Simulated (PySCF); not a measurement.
Gas-phase reaction: 2 SeO2 + 2 GeO → 2 GeSe + 3 O2

Method: PySCF energies plus ideal-gas RRHO corrections (1 bar). † marks an energy on the PBE0/def2-TZVP geometry and frequencies; other levels use their own. MP2 freezes the core. 6-31G* has spherical d functions here. Open shells (unrestricted): O2 (multiplicity 3); the rest are closed-shell singlets. Ge, Se: all electrons, no relativistic terms. MP2 isn't extrapolated to the basis-set limit.

HF/6-31G* gives ΔH°(298 K) = -124 kJ.

Task: What do MP2/def2-TZVPP†, BLYP/def2-TZVP†, PBE0/def2-QZVP† give?

Result: MP2/def2-TZVPP†: 667 kJ; BLYP/def2-TZVP†: 511 kJ; PBE0/def2-QZVP†: 407 kJ. For scale, ΔH°(298 K) is -124 kJ at this level, 459 kJ at ωB97M-V/def2-TZVP†, and runs from -124 to 1432 kJ over the 20 levels computed († marks an energy on the PBE0/def2-TZVP geometry).
